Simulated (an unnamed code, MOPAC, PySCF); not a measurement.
Molecule: NaH, charge 0, multiplicity 1. SMILES: [NaH]
Geometry: optimised at B3LYP-D3(BJ)/def2-TZVP (unnamed code).

Unscaled harmonic wavenumbers (cm⁻¹) in rising order, each level at the stationary point that it reaches from this structure (no distance between atoms moves by over 0.3 Å); the order of modes can differ between levels, and a negative number is imaginary. B3LYP-D3(BJ)/def2-TZVP (PySCF, at the structure above): 1177.

PM3 (MOPAC): 1277. Zero-point energy 1.8 against 1.7 kcal/mol; where all levels lie over 400 cm⁻¹, the wavenumbers are on average 1.085 times those of B3LYP-D3(BJ)/def2-TZVP.

B3LYP/6-31G* (unnamed code): 1183. Zero-point energy 1.7 against 1.7 kcal/mol; where all levels lie over 400 cm⁻¹, the wavenumbers are on average 1.005 times those of B3LYP-D3(BJ)/def2-TZVP.
